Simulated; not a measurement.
DFT, PBE, plane waves, the program's default PAW files: CaZrGeO5, supercell, atoms displaced (from the phase in space group 2, mp-644295) (O10Ca2Ge2Zr2), 16 atoms. Basis and mesh were picked for this test and aren't claimed converged.

cell: 5.67, 5.82, 7.54 Å; 104.1, 102, 107.2°
distance to the nearest atom: 1.72 to 2.32 Å
task: single point
k mesh: 4×4×4
hamiltonian.xc: pbe
kind of files: paw
scf.occupations.method: fermi_dirac
scf.occupations.width: 0.05 eV
output.forces: true
binding of workers (--pin): off
k-point pools (--kpoint-pools): 1
memory maximum (--max-ram): 8GiB
accuracy: medium (default)
basis.precision: auto (default)
basis.xc_grid: 2 (default)
scf.eigensolver.kind: auto (default)
scf.mixing.algorithm: auto (default)
scf.mixing.preconditioner: auto (default)
scf.convergence.dr2_threshold: 2.1985e-07 (default)
scf.lower_state_search: light (default)
k-points after symmetry: 36
bands at the start: 82
electrons: 132
plane waves at Γ: 4313
cutoff (eV): 420
FFT grid: 40×40×54
symmetry operations: 1

One run each. The counts of a restarted run leave out the earlier run.

All on 4 threads. Base settings, kept where nothing else is said: earlier_run = none (default) (scf.initial_density.chi_scale, scf.initial_density.normalization, checkpoint.read, checkpoint.density_extrapolation, kpoints.initial_grid not set). The settings tried:
- checkpoint.read = first.ck, earlier_run = first_atom_moved_ang=0.1 orbitals_saved=false, checkpoint.density_extrapolation = none
- the base settings
- scf.initial_density.chi_scale = 0, scf.initial_density.normalization = cell
- checkpoint.read = first.ck, earlier_run = first_atom_moved_ang=0.1 orbitals_saved=false
- checkpoint.read = first.ck, earlier_run = first_atom_moved_ang=0.1 orbitals_saved=false, checkpoint.density_extrapolation = follow_atoms
- checkpoint.read = first.ck, earlier_run = first_atom_moved_ang=0 orbitals_saved=false hamiltonian.xc=lda
- checkpoint.read = first.ck, earlier_run = first_atom_moved_ang=0.3 orbitals_saved=false
- scf.initial_density.chi_scale = 0.1
- checkpoint.read = first.ck, earlier_run = first_atom_moved_ang=0 orbitals_saved=false kpoints.mp_grid.grid=2×2×2
- checkpoint.read = first.ck, earlier_run = first_atom_moved_ang=0.03 orbitals_saved=true, checkpoint.density_extrapolation = none
- checkpoint.read = first.ck, earlier_run = first_atom_moved_ang=0.03 orbitals_saved=false
- checkpoint.read = first.ck, earlier_run = first_atom_moved_ang=0 orbitals_saved=false scf.convergence.dr2_threshold=0.001
- checkpoint.read = first.ck, earlier_run = first_atom_moved_ang=0 orbitals_saved=true scf.convergence.dr2_threshold=0.001
- kpoints.initial_grid = auto

Which settings need the fewest SCF iterations (all cycles of the run, searches included), which the most, and do any fail to converge?

Fewest SCF iterations (all cycles of the run, searches included), with those close behind: checkpoint.read = first.ck, earlier_run = first_atom_moved_ang=0 orbitals_saved=false scf.convergence.dr2_threshold=0.001 (3); checkpoint.read = first.ck, earlier_run = first_atom_moved_ang=0 orbitals_saved=true scf.convergence.dr2_threshold=0.001 (3); checkpoint.read = first.ck, earlier_run = first_atom_moved_ang=0 orbitals_saved=false kpoints.mp_grid.grid=2×2×2 (6). Most among those that reach the base run's result: kpoints.initial_grid = auto (13); checkpoint.read = first.ck, earlier_run = first_atom_moved_ang=0.1 orbitals_saved=false, checkpoint.density_extrapolation = none (11); scf.initial_density.chi_scale = 0.1 (11); scf.initial_density.chi_scale = 0, scf.initial_density.normalization = cell (10). All converged.

| setting | SCF iterations (all cycles of the run, searches included) | applications of H to a band | end |
|---|---|---|---|
| checkpoint.read = first.ck, earlier_run = first_atom_moved_ang=0 orbitals_saved=false scf.convergence.dr2_threshold=0.001 | 3 | 37241 | converged |
| checkpoint.read = first.ck, earlier_run = first_atom_moved_ang=0 orbitals_saved=true scf.convergence.dr2_threshold=0.001 | 3 | 22042 | converged |
| checkpoint.read = first.ck, earlier_run = first_atom_moved_ang=0 orbitals_saved=false kpoints.mp_grid.grid=2×2×2 | 6 | 47655 | converged |
| the base settings | 7 | 46996 | converged |
| checkpoint.read = first.ck, earlier_run = first_atom_moved_ang=0.03 orbitals_saved=false | 7 | 55211 | converged |
| checkpoint.read = first.ck, earlier_run = first_atom_moved_ang=0.1 orbitals_saved=false | 7 | 52757 | converged |
| checkpoint.read = first.ck, earlier_run = first_atom_moved_ang=0.1 orbitals_saved=false, checkpoint.density_extrapolation = follow_atoms | 7 | 52757 | converged |
| checkpoint.read = first.ck, earlier_run = first_atom_moved_ang=0.3 orbitals_saved=false | 9 | 62657 | converged |
| checkpoint.read = first.ck, earlier_run = first_atom_moved_ang=0.03 orbitals_saved=true, checkpoint.density_extrapolation = none | 9 | 54164 | converged |
| checkpoint.read = first.ck, earlier_run = first_atom_moved_ang=0 orbitals_saved=false hamiltonian.xc=lda | 9 | 59954 | converged |
| scf.initial_density.chi_scale = 0, scf.initial_density.normalization = cell | 10 | 64854 | converged |
| scf.initial_density.chi_scale = 0.1 | 11 | 66672 | converged |
| checkpoint.read = first.ck, earlier_run = first_atom_moved_ang=0.1 orbitals_saved=false, checkpoint.density_extrapolation = none | 11 | 62224 | converged |
| kpoints.initial_grid = auto | 13 | 57414 | converged |

Keys are those of the program.
